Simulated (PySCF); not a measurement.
Gas-phase reaction: MgF₂ ⇌ Mg + F₂

Computed with PySCF and rigid-rotor harmonic-oscillator thermochemistry at 1 bar. Table values come from the NASA 1993 polynomials. S°(298 K) at PBE0/def2-TZVP differs from the NASA 1993 table for MgF₂ (-10 J/mol/K); whether the harmonic model or the table's entry is off was not settled. † marks an energy on the PBE0/def2-TZVP geometry and frequencies; other levels use their own. MP2 and CCSD(T) freeze the core. 6-31G* has spherical d functions here. All species are closed-shell singlets. B3LYP is the form with VWN-RPA correlation. For Mg the outer core is correlated in a valence basis, which is rough. MP2 isn't extrapolated to the basis-set limit; its ΔH°(298 K) is 900.1 kJ in def2-SVP and 893.2 kJ in def2-TZVPP. CCSD(T) isn't extrapolated to the basis-set limit; its ΔH°(298 K) is 840.1 kJ in def2-SVP and 837.9 kJ in def2-TZVPP. The harmonic model lacks anharmonicity and excited electronic states, which grow with temperature; levels with a mode under 35 cm⁻¹ are left out. The table's entry may be an old estimate for MgF₂ (not checked at source).

log10 K (1 bar standard state):

```
T (K)  table  B3LYP/6-31G*  CCSD(T)/def2-TZVPP†  MP2/def2-TZVPP†  PBE/def2-SVP
-----  -----  ------------  -------------------  ---------------  ------------
500    -86.3         -80.3                -82.1            -87.9         -80.1
1000   -40.6         -37.5                -38.4            -41.3         -37.4
1400   -27.6         -25.3                -26.0            -28.0         -25.2
1600   -23.5         -21.5                -22.1            -23.9         -21.4
2000   -17.8         -16.2                -16.7            -18.1         -16.1
```
Ten kJ in ΔG° is worth 1.04 decades in K at 500 K and 0.26 at 2000 K.
